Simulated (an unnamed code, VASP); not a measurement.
# InAs: VASP beside the unnamed code

Wanted: the spread between two codes on one cell, functional and k mesh.

Calculated with the unnamed code; plane waves, with VASP 6.6.1 beside it; relaxation of cell and atoms at PBEsol with D3(BJ).

## (1) The structure

It takes space group F-43m (No. 216, cubic). The conventional cell has a = 6.058 Å, b = 6.058 Å, c = 6.058 Å, α = 90.00°, β = 90.00°, γ = 90.00°. Nearest to In lie 4 As at 2.62 Å. Nearest to As lie 4 In at 2.62 Å. Farther neighbours are not listed.

## (2) VASP: relaxation of cell and atoms, PBEsol with D3(BJ)

The relaxed volume is the usual yardstick between codes: its relative difference is about their pressure difference at one cell divided by the bulk modulus.

Lines of VASP's logs that name or quote its potential files are left out.

Contents of INCAR:

```
SYSTEM = InAs
PREC = Accurate
ENCUT = 450
EDIFF = 1E-07
NELM = 100
ISMEAR = 1
SIGMA = 0.15
LREAL = .FALSE.
ALGO = Normal
GGA = PS
IVDW = 12
NBANDS = 15
LORBIT = 11
LWAVE = .FALSE.
LCHARG = .FALSE.
KPAR = 4
IBRION = 2
NSW = 50
ISIF = 3
EDIFFG = -0.002
```

Contents of POSCAR:

```
InAs
1.0
    0.0000000000      3.0290000000      3.0290000000
    3.0290000000      0.0000000000      3.0290000000
    3.0290000000      3.0290000000      0.0000000000
In As
1 1
Direct
    0.0000000000      0.0000000000      0.0000000000
    0.7500000000      0.7500000000      0.7500000000
```

Contents of KPOINTS:

```
Automatic mesh
0
Gamma
12 12 12
0 0 0
```

Potentials, in the order of the species: In_d and As (PBE family, release 64).

Command:

```
$ mpirun -np 4 vasp_std
```

Numbers of over 12 decimals in the logs are rounded to 6 here.

The log of the run:

```text
[banner, memory and clock lines left out]
running    4 mpi-ranks, on    1 nodes
 distrk:  each k-point on    1 cores,    4 groups
 distr:  one band on    1 cores,    1 groups

 POSCAR found type information on POSCAR InAs
 POSCAR found :  2 types and       2 ions
|                                                                             |
|               ----> ADVICE to this user running VASP <----                  |
|                                                                             |
|     You enforced a specific xc type in the INCAR file but a different       |
|     [... a line on the potential file left out ...]
|     I HOPE YOU KNOW WHAT YOU ARE DOING!                                     |
|                                                                             |

 LDA part: xc-table for (Slater+PW92), standard interpolation
 POSCAR, INCAR and KPOINTS ok, starting setup
 FFT: planning ... GRIDC
 FFT: planning ... GRID_SOFT
 FFT: planning ... GRID
 WAVECAR not read
 entering main loop
       N       E                     dE             d eps       ncg     rms          rms(c)
DAV:   1     0.106163114099E+03    0.10616E+03   -0.76602E+03  2174   0.115E+03
DAV:   2    -0.159272047495E+01   -0.10776E+03   -0.10407E+03  2300   0.284E+02
DAV:   3    -0.860452872922E+01   -0.70118E+01   -0.69764E+01  2797   0.758E+01
DAV:   4    -0.877623055496E+01   -0.17170E+00   -0.17166E+00  2598   0.134E+01
DAV:   5    -0.878359921997E+01   -0.73687E-02   -0.73685E-02  3300   0.234E+00    0.442E+00
DAV:   6    -0.851955186961E+01    0.26405E+00   -0.39996E-01  3378   0.120E+01    0.243E+00
DAV:   7    -0.848796091561E+01    0.31591E-01   -0.11090E-01  3069   0.346E+00    0.685E-01
DAV:   8    -0.848638729634E+01    0.15736E-02   -0.12831E-02  2781   0.138E+00    0.195E-01
DAV:   9    -0.848662076954E+01   -0.23347E-03   -0.88794E-04  2692   0.286E-01    0.110E-01
DAV:  10    -0.848668784687E+01   -0.67077E-04   -0.12602E-04  3346   0.165E-01    0.678E-02
DAV:  11    -0.848670675509E+01   -0.18908E-04   -0.54786E-05  2454   0.108E-01    0.510E-02
DAV:  12    -0.848670671886E+01    0.36222E-07   -0.58651E-06  2535   0.268E-02    0.804E-03
DAV:  13    -0.848670680465E+01   -0.85780E-07   -0.12392E-06  2797   0.605E-03    0.374E-03
DAV:  14    -0.848670673624E+01    0.68409E-07   -0.62041E-08  1990   0.256E-03
   1 F= -.91145543E+01 E0= -.91146117E+01  d E =-.911455E+01
 curvature:   0.00 expect dE= 0.000E+00 dE for cont linesearch  0.000E+00
 trial: gam= 0.00000 g(F)=  0.166E-47 g(S)=  0.609E-02 ort = 0.000E+00 (trialstep = 0.100E+01)
 search vector abs. value=  0.609E-02
 bond charge predicted
       N       E                     dE             d eps       ncg     rms          rms(c)
DAV:   1    -0.854825007204E+01   -0.61543E-01   -0.16726E+00  2720   0.249E+01    0.178E+00
DAV:   2    -0.848537779045E+01    0.62872E-01   -0.12553E-01  2678   0.868E+00    0.608E-01
DAV:   3    -0.847533050497E+01    0.10047E-01   -0.27281E-02  2783   0.354E+00    0.371E-01
DAV:   4    -0.847526228273E+01    0.68222E-04   -0.13170E-03  2349   0.324E-01    0.266E-01
DAV:   5    -0.847509403715E+01    0.16825E-03   -0.15611E-04  2582   0.117E-01    0.103E-01
DAV:   6    -0.847508877120E+01    0.52659E-05   -0.52227E-05  3408   0.857E-02    0.161E-02
DAV:   7    -0.847508729732E+01    0.14739E-05   -0.50522E-06  2737   0.353E-02    0.279E-03
DAV:   8    -0.847508722264E+01    0.74676E-07   -0.67926E-07  2580   0.176E-02
   2 F= -.91161774E+01 E0= -.91162333E+01  d E =-.162306E-02
 trial-energy change:   -0.001623  1 .order   -0.001529   -0.006095    0.003036
 step:   0.6809(harm=  0.6675)  dis= 0.00000  next Energy=    -9.116659 (dE=-0.210E-02)
 bond charge predicted
       N       E                     dE             d eps       ncg     rms          rms(c)
DAV:   1    -0.848720897739E+01   -0.12122E-01   -0.17461E-01  2734   0.833E+00    0.550E-01
DAV:   2    -0.848093541476E+01    0.62736E-02   -0.12266E-02  2685   0.258E+00    0.197E-01
DAV:   3    -0.847986447604E+01    0.10709E-02   -0.30269E-03  2783   0.117E+00    0.113E-01
DAV:   4    -0.847985762239E+01    0.68536E-05   -0.14508E-04  2321   0.110E-01    0.828E-02
DAV:   5    -0.847983214629E+01    0.25476E-04   -0.15101E-05  2560   0.351E-02    0.361E-02
DAV:   6    -0.847982673014E+01    0.54162E-05   -0.64610E-06  3380   0.272E-02    0.506E-03
DAV:   7    -0.847982721990E+01   -0.48976E-06   -0.72677E-07  2843   0.140E-02    0.971E-04
DAV:   8    -0.847982719249E+01    0.27408E-07   -0.10176E-07  1374   0.721E-03
   3 F= -.91166517E+01 E0= -.91167079E+01  d E =-.209736E-02
 curvature:  -0.33 expect dE=-0.486E-09 dE for cont linesearch -0.486E-09
 trial: gam=-0.00049 g(F)=  0.230E-47 g(S)=  0.146E-08 ort = 0.298E-05 (trialstep = 0.936E+00)
 search vector abs. value=  0.100E-09
 reached required accuracy - stopping structural energy minimisation
```

From OUTCAR (step 2):

```text
ion  position               nearest neighbor table
   1  0.000  0.000  0.000-   2 2.62   2 2.62   2 2.62   2 2.62
   2  0.750  0.750  0.750-   1 2.62   1 2.62   1 2.62   1 2.62

  LATTYP: Found a face centered cubic cell.
 ALAT       =     6.0580000000

 Subroutine GETGRP returns: Found 24 space group operations
 (whereof 24 operations were pure point group operations)

The static configuration has the point symmetry T_d .

 Found     72 irreducible k-points:

   k-points           NKPTS =     72   k-points in BZ     NKDIM =     72   number of bands    NBANDS=     15

   dimension x,y,z NGX =    30 NGY =   30 NGZ =   30
   dimension x,y,z NGXF=    60 NGYF=   60 NGZF=   60

   ENCUT  =  450.0 eV  33.07 Ry    5.75 a.u.   7.41  7.41  7.41*2*pi/ulx,y,z

   NELECT =      18.0000    total number of electrons

 k-points in reciprocal lattice and weights: Automatic mesh
   0.00000000  0.00000000  0.00000000       0.001
   0.08333333  0.00000000  0.00000000       0.005
   0.16666667  0.00000000  0.00000000       0.005
   0.25000000  0.00000000  0.00000000       0.005
   0.33333333  0.00000000  0.00000000       0.005
   0.41666667  0.00000000  0.00000000       0.005
   0.50000000  0.00000000  0.00000000       0.002
   0.08333333  0.08333333  0.00000000       0.003
   0.16666667  0.08333333  0.00000000       0.014
[...]
-0.33333333  0.50000000  0.16666667       0.007
  -0.25000000  0.50000000  0.25000000       0.003

 Edisp (eV)   -0.64109

 average (electrostatic) potential at core
       1 -96.3538       2 -49.4216

 E-fermi :   4.4870

 k-point     1 :       0.0000    0.0000    0.0000
  band No.  band energies     occupation
    ...
      6      -7.4859      2.00000
      7       4.2253      2.03327
      8       4.4636      1.26095
      9       4.4636      1.26095
     10       4.4636      1.26095
     11       8.3219      0.00000
     12       8.3219      0.00000
     13       8.3219      0.00000
     14      11.8204      0.00000
     15      14.1525      0.00000

 k-point     2 :       0.0833    0.0000    0.0000
  band No.  band energies     occupation
    ...
      5      -9.7573      2.00000
      6      -7.4113      2.00000
      7       3.1668      2.00000
      8       4.3694      1.97176
      9       4.3694      1.97176
     10       5.2616     -0.00000
     11       8.3473      0.00000
     12       8.4600      0.00000
     13       8.4600      0.00000
     14      12.2657      0.00000
    ...

 k-point     3 :       0.1667    0.0000    0.0000
  band No.  band energies     occupation
    ...
      5      -9.7572      2.00000
      6      -7.1959      2.00000
      7       1.9184      2.00000
      8       4.1413      2.00529
      9       4.1413      2.00529
     10       5.6734     -0.00000
     11       8.7234      0.00000
     12       8.7739      0.00000
     13       8.7739      0.00000
     14      12.9129      0.00000
    ...

 Edisp (eV)   -0.63682

  Total      -0.00014    -0.00014    -0.00014     0.00000    -0.00000    -0.00000
  in kB      -0.00415    -0.00415    -0.00415     0.00000    -0.00000    -0.00000
  external pressure =       -0.00 kB  Pullay stress =        0.00 kB

  energy-cutoff  :      450.00
  volume of cell :       54.79
      direct lattice vectors                 reciprocal lattice vectors
     0.000000000  3.014562727  3.014562727    -0.165861535  0.165861535  0.165861535
     3.014562727  0.000000000  3.014562727     0.165861535 -0.165861535  0.165861535
     3.014562727  3.014562727  0.000000000     0.165861535  0.165861535 -0.165861535

 POSITION                                       TOTAL-FORCE (eV/Angst)
 -----------------------------------------------------------------------------------
      0.00000      0.00000      0.00000         0.000000      0.000000      0.000000
      4.52184      4.52184      4.52184        -0.000000     -0.000000     -0.000000
 -----------------------------------------------------------------------------------
    total drift:                                0.000000      0.000000      0.000000

  FREE ENERGIE OF THE ION-ELECTRON SYSTEM (eV)
  ---------------------------------------------------
  free  energy   TOTEN  =        -9.1166516982 eV

  energy  without entropy=       -9.1168203339  energy(sigma->0) =       -9.11670791

 reached required accuracy - stopping structural energy minimisation

 total charge
# of ion       s       p       d       tot
------------------------------------------
    1        0.850   0.747   9.890  11.486
    2        1.223   1.568   0.023   2.813
--------------------------------------------------
tot          2.072   2.314   9.913  14.299

[... 3 further parts left out ...]
```

CONTCAR:

```
InAs
   1.00000000000000
     0.0000000000000000    3.0145627268369095    3.0145627268369095
     3.0145627268369095    0.0000000000000000    3.0145627268369095
     3.0145627268369095    3.0145627268369095    0.0000000000000000
  In              As
     1     1
Direct
     0.0000000000000000    0.0000000000000000    0.0000000000000000
     0.7500000000000000    0.7500000000000000    0.7500000000000000
```

## (3) the unnamed code: relaxation of cell and atoms, PBEsol with D3(BJ)

The unnamed code runs on its default PAW (the set named soft_2) files.

The same cell, functional, mesh and smearing now go to the unnamed code, which takes its cutoff from its data sets.

Contents of input.yaml:

```yaml
crystal:
  lattice:
    - [0.0, 3.029, 3.029]
    - [3.029, 0.0, 3.029]
    - [3.029, 3.029, 0.0]
  atoms:
    - { symbol: In, position: [0.0, 0.0, 0.0] }
    - { symbol: As, position: [0.75, 0.75, 0.75] }
hamiltonian:
  xc: pbesol
  pseudopotentials: { kind: paw }
  dispersion: d3bj
kpoints:
  mp_grid: { grid: [12, 12, 12] }
scf:
  occupations: { method: methfessel_paxton, width: 0.15 }
relax:
  f_tol: 0.01
  max_steps: 60
  cell: { stress_tol: 0.05 }
output:
  forces: true
  stress: true
  write_density: true
  write_potential: true
  elf: true
  volumetric_format: npy
```

Command:

```
$ dft run input.yaml --threads 4 --pin off --max-ram 9216MiB --backend cpu --events-out ev --progress --plain --runs-dir out
```

The log of the run:

```text
Engine: dft, aarch64-unknown-linux-gnu
Pseudopotentials: kind: paw
Pseudopotential: In, paw, valence charge 13, recommended cutoff 420 eV (normal), In.paw
Pseudopotential: As, paw, valence charge 15, recommended cutoff 420 eV (normal), As.paw
Functional definition: PBEsol
  exchange = pbesol_x
  correlation = pbesol_c
Crystal: 2 atoms, lattice volume = 55.581 Å³
Basis set: ecut = 420 eV, 1067 PW (Γ), exchange–correlation on 60×60×60 points (8 copies of the dense FFT grid, shifted against one another)
Bands: 18, of which v1, the nominal top of the filled ones, is band 14 counted from 1 (13 counted from 0)
Symmetry: 24 space group operations
Space group: F-43m (ITA 216), of the structure as read, at distance tolerance 3.8e-5 Å
k-points: 72 of 1728 (time reversal used)
Non-local potential: In, projectors of the file, l = 0: 2, l = 1: 2, l = 2: 2, l = 3: 2
Non-local potential: As, projectors of the file, l = 0: 2, l = 1: 2, l = 2: 3, l = 3: 1
PAW form: soft (Blöchl's): semilocal exchange-correlation on the pseudo side does not see the compensation charge
PAW frozen core: In, regenerated for the run's functional, and the local potential with it (the file was generated under x = pbe(κ = 0.804, μ = 0.219515), c = pbe(β = 0.066725))
PAW frozen core: As, regenerated for the run's functional, and the local potential with it (the file was generated under x = pbe(κ = 0.804, μ = 0.219515), c = pbe(β = 0.066725))
PAW one-centre angular grid: In, 590 points (default); XC on 64 Gauss nodes
PAW one-centre angular grid: As, 590 points (default); XC on 64 Gauss nodes
Initial density: superposition of atomic densities (neutral atoms: chi_scale 0, normalization atom), corrected by the library's trained network
Initial wavefunctions: pseudopotential atomic-orbital guess
Functional: x = pbesol(κ = 0.804, μ = 0.123457), c = pbesol(β = 0.046)
SCF iter   1: F=—  HF=-10339.461836 eV  |F-HF|=—  |Δ(HF+E_count)|=         —  Δρ=4.46e-3  dr2=1.90e-2  ethr=1.77e-3  ⟨swp⟩=5.2  Hψ=6135  notcnv=0
preconditioner: auto → none  [insulator: Δε(μ)=0.733 eV  Ē_g=14.603 eV  σ=0.150 eV  W_gap=0.63  n_scr=14 (ndim 8)  ℏωp=21.1 eV  f_vac=0.107  D(μ)=0.06/eV (n_scr^D=0)  ε∞_Penn≈3.1]
SCF iter   2: F=—  HF=-10339.454527 eV  |F-HF|=—  |Δ(HF+E_count)|=   7.31e-3  S|Δr|=    0.00e0  Δρ=1.47e-3  dr2=1.02e-3  ethr=6.78e-5  ⟨swp⟩=2.0  Hψ=2154  notcnv=0
SCF iter   3: F=—  HF=-10339.454361 eV  |F-HF|=—  |Δ(HF+E_count)|=   1.66e-4  S|Δr|=    0.00e0  Δρ=4.90e-4  dr2=1.41e-4  ethr=3.66e-6  ⟨swp⟩=2.0  Hψ=2304  notcnv=0
SCF iter   4: F=—  HF=-10339.454390 eV  |F-HF|=—  |Δ(HF+E_count)|=   2.95e-5  S|Δr|=    0.00e0  Δρ=2.04e-4  dr2=1.46e-5  ethr=5.02e-7  ⟨swp⟩=2.0  Hψ=1560  notcnv=0
SCF iter   5: F=—  HF=-10339.454404 eV  |F-HF|=—  |Δ(HF+E_count)|=   1.38e-5  S|Δr|=    0.00e0  Δρ=1.67e-5  dr2=1.02e-7  ethr=3.57e-10  ⟨swp⟩=7.1  Hψ=8540  notcnv=0
SCF iter   6: F=-10339.454404 eV  HF=-10339.454404 eV  |F-HF|=3.83e-9  |Δ(HF+E_count)|=   3.77e-8  S|Δr|=    0.00e0  Δρ=4.12e-6  dr2=6.67e-9  ethr=3.57e-10  ⟨swp⟩=8.0  Hψ=7515  notcnv=0
SCF 1 converged in 6 iterations: F = -10339.454404 eV  dr2 = 6.67e-9
  greatest PAW one-centre occupation: 0.999 electrons in one spin orbital (limit 2), on the As atom at site 1 (counted from 0), in its partial waves of l = 2
relax step   1: F+E_penalty+E_count = -10339.45440392 eV  Δ(F+E_penalty+E_count) = +0.000e0 eV  max|allowed force component| = 1.133e-16 eV/Å  Δτ_max = 0.0000 Å  P = -0.969 GPa  Ω = 55.581 Å³  (6 SCF iters, dr2 threshold 1.00e-7 eV, accepted)
[...]
relax step   2: F+E_penalty+E_count = -10339.45705441 eV  Δ(F+E_penalty+E_count) = -2.650e-3 eV  max|allowed force component| = 3.542e-17 eV/Å  Δτ_max = 0.0000 Å  P = +0.381 GPa  Ω = 54.330 Å³  energy of the carried Pulay correction = +2.420e-4 eV  (5 SCF iters, dr2 threshold 2.00e-7 eV, accepted)
[...]
relax step   3: F+E_penalty+E_count = -10339.45738459 eV  Δ(F+E_penalty+E_count) = -3.302e-4 eV  max|allowed force component| = 3.469e-17 eV/Å  Δτ_max = 0.0000 Å  P = -0.012 GPa  Ω = 54.678 Å³  energy of the carried Pulay correction = +1.742e-4 eV  (4 SCF iters, dr2 threshold 2.00e-7 eV, accepted)
[...]
relax step   4: F+E_penalty+E_count = -10339.45720546 eV  Δ(F+E_penalty+E_count) = +1.791e-4 eV  max|allowed force component| = 4.163e-17 eV/Å  Δτ_max = 0.0000 Å  P = -0.012 GPa  Ω = 54.678 Å³  stress off target by 1.20e-2 GPa  SCF on the basis re-selected at this cell (its energy is not comparable with the rows above)  (5 SCF iters)
basis re-selected at this cell: Δ(F+E_penalty+E_count) = +1.791e-4 eV, ΔP = +0.000 GPa vs the last step (what re-selecting the basis moved, of the pressure what is left beyond the Pulay correction that the steps carried, after the strain that the cell walked since its last selection, with what the two solves' SCF thresholds leave and, on support functions, any second-order correction that the steps lacked; it is no m [...]
SCF converged after 5 iterations
Stability not checked: this state was not tested for a lower state beside it, because cold or Methfessel-Paxton smearing, or corrected tetrahedra, fill the levels in a way that the test cannot read (fill_not_monotonic; see scf.lower_state_search)
Free energy (F): -10339.457205 eV
Harris-Foulkes:  -10339.457205 eV  (|F-HF|=5.46e-12)
Internal energy: -10339.457374 eV  (E = F + TS)
E sigma→0 (E₀):  -10339.457248 eV
Entropy (-TS):   0.000169 eV (0.085 meV/atom)
Fermi energy:    7.879006 eV
Step filling:    the computed levels leave a gap of 0.0000 eV = 0.0 smearing widths at the electron count; against every level under it full and every level over it empty, smearing changes F+E_penalty+E_count by +0.088 meV and its σ→0 estimate by +0.046 meV
--- Per-component energies (eV) ---
  E_band       = -312.227511
  E_kinetic    = 347.600651
  E_local      = -3263.020558  (includes V_loc(G=0)·N_el)
  E_nonlocal   = -299.736608
  E_hartree    = 1577.520896
  E_xc         = -292.265835
  E_vxc        = -179.323575  (∫ρ·V_xc dr)
  E_paw        = -5877.706887  (= ΣΔE_a)
  E_vpaw       = -72.789242  (= ΣTr[D̂ρ^β])
  E_aug_tail   = 0.000034  (compensation charges beyond the density's cutoff)
  E_ewald      = -2532.413090
  E_disp       = -0.638309  (pairwise vdW)
  E_core_change = 1.202331  (= ΣΔE_core)
  E_smearing   = 0.000169  (= −TS)
  E_closure    = -0.000000  (closes the sum)
  Σ components = -10339.457205   (vs F -10339.457205, Δ=0.00e0)
--- Forces (eV/Å), atoms counted from 1 ---
  atom   1  In    -0.00000000     0.00000000     0.00000000
  atom   2  As     0.00000000    -0.00000000    -0.00000000
  max |Σ_I F_I| component: 7.40e-17 eV/Å
--- Stress (GPa, compression-positive) ---
       -0.011998       0.000000       0.000000
        0.000000      -0.011998       0.000000
        0.000000       0.000000      -0.011998
  P = ⅓ Tr σ = -0.0120 GPa (-0.120 kbar)
--- Band table (eV; the first three rows and the last of 72) ---
  k-point 0: bands = [... 10 lower, -4.1089, 7.6220, 7.8556, 7.8556, 7.8556, 11.7286, 11.7286, 11.7286]
  k-point 1: bands = [... 10 lower, -4.0341, 6.5606, 7.7615, 7.7615, 8.6572, 11.7529, 11.8668, 11.8668]
  k-point 2: bands = [... 10 lower, -3.8181, 5.3114, 7.5334, 7.5334, 9.0715, 12.1266, 12.1811, 12.1811]
  k-point 71: bands = [... 10 lower, -1.9808, 2.0831, 4.8272, 4.9049, 12.0734, 12.0861, 12.8156, 13.8470]
--- Relaxed structure (3 steps of the walk, 3 accepted, 1 SCFs on fresh bases) ---
  F+E_penalty+E_count = -10339.45720546 eV   max|allowed force component| = 4.163e-17 eV/Å   (the final SCF, on the basis selected at the relaxed cell)
  cell:  # Å, volume = 54.6779 Å³
    - [0, 3.012502, 3.012502]
    - [3.012502, 0, 3.012502]
    - [3.012502, 3.012502, 0]
  atoms:
    - { symbol: In, position: [0, 0, 0] }
    - { symbol: As, position: [0.75, 0.75, 0.75] }
```

Elapsed: 7.5 s, on 4 threads of Arm Neoverse V2, shared host; peak memory 0.43 GiB.

## (4) Side by side

Known differences besides the PAW data sets themselves: both relaxations stop at a tolerance, which leaves soft axes loose, and VASP keeps its plane-wave basis; the data sets hold 28 valence electrons in the unnamed code (default PAW (the set named soft_2) files) and 18 in VASP; the cutoff is 420 eV in the unnamed code and 450 eV in VASP; the unnamed code makes its cores anew for this functional, VASP keeps those of its PBE data sets; VASP leaves aspherical gradient terms in its spheres out (LASPH is not set), the unnamed code keeps them; the unnamed code adds a Pulay correction to the stress that steers its cell, VASP none. Total energies have different zeros and are not compared.

Both answers:

```
                                         quantity  unnamed  VASP  difference
                                      volume (Å³)   54.68  54.79     -0.20 %
edge a after relaxation, in the typed setting (Å)   4.260  4.263     -0.07 %
```

The walks stopped with -0.01 GPa left in the unnamed code and 0.00 GPa in VASP; each walk ends within a tolerance, so the volume difference is uncertain by about these residues over the bulk modulus, most in soft cells.

## (5) What came out

```yaml
difference_in_volume_relaxation_of_cell_and_atoms_pbesol_with_d3_bj: -0.20 %
```

The difference in volume is -0.20 % (relaxation of cell and atoms, PBEsol with D3(BJ)), within the 1.2 % picked in this series as the mark of a large difference, as far as the stopping tolerances let one tell. How closely two codes agree says nothing of how well the functional describes the real material.

[Lines on the potential files, build, host, timing and source positions are cut from VASP's logs without a mark.]

[Logs are printed without paths, hosts, clocks, repeated set-up lines and the standing remarks that a program may print on its own settings, such as how far it seeks lower states.]

[Hosts, paths, dates, database ids (printed as entryN), source tags and the programs' standing remarks are cut or masked in the printed files.]
